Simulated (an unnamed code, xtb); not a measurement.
PBE against B3LYP (VWN5) for TiF(CH3)3, multiplicity 1. Each level is taken at its own relaxed geometries (xtb for GFN2-xTB; the unnamed code for the rest; where no basis is named, def2-TZVP; DFT functionals carry a dispersion term only where D3 is named).

The structure compared is the lowest at B3LYP (VWN5) among those that both levels reach and that pass the checks made (modes over 15 cm⁻¹, clear bonding, no singlet with degenerate open orbitals and, where defined, T1 under 0.022 for singlets or 0.03 for open shells and <S²> within 0.1 of the pure value). Its geometry at PBE:

```xyz
14

Ti    -0.0132    -0.2519     0.5301
C      1.6760    -0.8479    -0.5172
H      2.5700    -0.8442     0.1261
H      1.5263    -1.8661    -0.9135
H      1.8365    -0.1567    -1.3622
C      0.0220     1.8151     0.7080
H     -0.2600     2.2631    -0.2601
H     -0.6772     2.1643     1.4840
H      1.0406     2.1467     0.9707
C     -1.6888    -0.7865    -0.5710
H     -1.5023    -0.5687    -1.6364
H     -1.9203    -1.8572    -0.4572
H     -2.5571    -0.1963    -0.2334
F     -0.0524    -1.0137     2.1320
```
Charge 0, spin multiplicity 1.

```json
[
 {"quantity": "mean C–H bond (Å)", "GFN2-xTB": "1.101", "PBE": "1.103", "B3LYP (VWN5)": "___"},
 {"quantity": "mean C–Ti bond (Å)", "GFN2-xTB": "2.064", "PBE": "2.075", "B3LYP (VWN5)": "___"},
 {"quantity": "mean F–Ti bond (Å)", "GFN2-xTB": "1.754", "PBE": "1.774", "B3LYP (VWN5)": "___"},
 {"quantity": "highest mode (cm⁻¹)", "GFN2-xTB": "2889", "PBE": "3043", "B3LYP (VWN5)": "___"},
 {"quantity": "harmonic zero-point energy (kcal/mol)", "GFN2-xTB": "63.60", "PBE": "63.66", "B3LYP (VWN5)": "___"}
]
```

Estimate the withheld B3LYP (VWN5) values from the levels shown.


- mean C–H bond (Å), B3LYP (VWN5): 1.095
- mean C–Ti bond (Å), B3LYP (VWN5): 2.074
- mean F–Ti bond (Å), B3LYP (VWN5): 1.774
- highest mode (cm⁻¹), B3LYP (VWN5): 3086
- harmonic zero-point energy (kcal/mol), B3LYP (VWN5): 65.44

PBE − B3LYP (VWN5): mean C–H bond (Å) +0.008; mean C–Ti bond (Å) +0.001; mean F–Ti bond (Å) 0.000; highest mode (cm⁻¹) -43; harmonic zero-point energy (kcal/mol) -1.78.

The ab initio and DFT runs are restricted. Only some starts were tried; other isomers or loose complexes may lie lower. Modes are matched by rank, not by symmetry. 

B3LYP (VWN5) is itself an approximate functional, so these are differences between two approximations. Differences are taken before rounding.
Like structures have the same bonds, angles within 12° and torsions within 30°; open shells and d-metal species must also agree within 0.045 Å and 12 % in the top mode, and such a diatomic may not be both longer by over 0.015 Å and stiffer by over 3 % at one level, to screen out the grossest mismatches of electronic state.
Bonds are judged by distance (1.2 times the sum of covalent radii, 1.32 for bridging hydrogen, 1.5 where pieces are held stiffly; atoms across a flat four-ring of two O, N, S or halogen bridges, and doubly bridged s-block atoms, are not joined).
